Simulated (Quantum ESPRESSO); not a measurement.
Cost against accuracy: ecutwfc for Zn2Sn3O8 (C2/m, 13 atoms in the cell)

Cell: a = 5.9376 Å, b = 5.9376 Å, c = 5.4610 Å, α = 99.22°, β = 99.22°, γ = 63.14°.

Method of the run: PBEsol, GBRV 1.5 ultrasoft (PBESOL) pseudopotentials (plane waves; Quantum ESPRESSO 7.5).

Base settings: ecutwfc = 50 Ry; ecutrho = 250 Ry; occupations = fixed; potentials = {Zn: zn_pbesol_v1.uspp.F.UPF, Sn: sn_pbesol_v1.4.uspp.F.UPF, O: o_pbesol_v1.2.uspp.F.UPF}; K_POINTS = automatic 5 5 5 0 0 0; nbnd = 67; conv_thr = 1e-11 Ry.

Misses are taken against the tightest run, 75 Ry (ecutrho: 250 Ry → 375 Ry), which need not be fully converged itself. The energy is the free energy per atom.

The count of work is k-points × plane waves × bands × iterations; it is no time, and leaves out set-up, grids and terms that scale otherwise. Core times come from one kind of shared machine and are given to one figure; runs under 30 s give none.

The starting cell comes from a database of computed structures (which also holds hypothetical and non-ambient phases and stackings), without a prior relaxation at this level. In the base run, with a pressure of about -7 GPa the cell is away from its equilibrium volume at this level.

The runs (ecutwfc): 20 Ry (ecutrho: 250 Ry → 100 Ry) | 25 Ry (ecutrho: 250 Ry → 125 Ry) | 30 Ry (ecutrho: 250 Ry → 150 Ry) | 35 Ry (ecutrho: 250 Ry → 175 Ry) | 40 Ry (ecutrho: 250 Ry → 200 Ry) | 45 Ry (ecutrho: 250 Ry → 225 Ry) | 50 Ry | 57 Ry (ecutrho: 250 Ry → 285 Ry) | 65 Ry (ecutrho: 250 Ry → 325 Ry) | 75 Ry (ecutrho: 250 Ry → 375 Ry).

### Question
Which is the coarsest setting among those run that, with all tighter ones, holds the energy within 20 meV/atom of the reference, and what does it save?

### Answer
57 Ry (ecutrho: 250 Ry → 285 Ry), off by 7.3 meV/atom; its saving against the reference is no more than about a factor of 2 in the count of work.

### Question
For at most 0.3 times the reference's count of work, which run misses the energy least?

### Answer
30 Ry (ecutrho: 250 Ry → 150 Ry), with a miss of 320 meV/atom at a count of 0.27.

### Question
What does the step from 20 Ry (ecutrho: 250 Ry → 100 Ry) to 45 Ry (ecutrho: 250 Ry → 225 Ry) buy?

### Answer
It takes the miss in the energy from 7200 to 42 meV/atom, for 3.2 times the count of work and roughly 3 times the time.

```tsv
ecutwfc	energy less reference (meV/atom)	pressure less reference (GPa)	largest difference in the force on any atom (eV/Å)	count of work / reference	core time / reference (rough)
20 Ry (ecutrho: 250 Ry → 100 Ry)	7194.04	-347.21	0.381	0.16	0.1
25 Ry (ecutrho: 250 Ry → 125 Ry)	1609.08	-101.47	0.218	0.23	0.2
30 Ry (ecutrho: 250 Ry → 150 Ry)	315.34	-26.24	0.041	0.27	0.3
35 Ry (ecutrho: 250 Ry → 175 Ry)	69.42	-3.51	0.009	0.35	0.4
40 Ry (ecutrho: 250 Ry → 200 Ry)	49.55	0.39	0.006	0.43	0.4
45 Ry (ecutrho: 250 Ry → 225 Ry)	41.88	-0.69	0.006	0.52	0.4
50 Ry	23.61	-1.06	0.004	0.58	0.5
57 Ry (ecutrho: 250 Ry → 285 Ry)	7.31	-0.08	0.001	0.70	0.5
65 Ry (ecutrho: 250 Ry → 325 Ry)	4.54	0.33	0.001	0.90	0.7
75 Ry (ecutrho: 250 Ry → 375 Ry)	0.00	0.00	0.000	1.0	1
```

The last two settings still differ by 4.5 meV/atom, so the table cannot show that the reference is converged.
